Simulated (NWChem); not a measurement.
```json
[
 {"": "A", "SMILES": "[In]([Cl])([SeH])[Cl]", "formula": "InHSeCl2", "geometry optimised at": "PBE0/def2-SVP"},
 {"": "B", "SMILES": "[CH3][Cr](=[O])(=[S])[Cl]", "formula": "CH3ClCrOS", "geometry optimised at": "B3LYP/6-31G* (spherical d)"},
 {"": "C", "SMILES": "[PH3]->[Au][SH]", "formula": "AuPH4S", "geometry optimised at": "PBE-D3(BJ)/def2-SVP"},
 {"": "D", "SMILES": "[SiH3]S[SiH3]", "formula": "Si2H6S", "geometry optimised at": "PBE0/def2-SVP"}
]
```

Task: Rank by dipole moment, lowest first, as NWChem gives it at M06-2X/def2-SVP; def2 core potentials past Kr. Flexible species stand in one conformer each, which need not be the lowest.

Result: D (1.18 D), A (1.98 D), B (2.54 D), C (6.93 D)
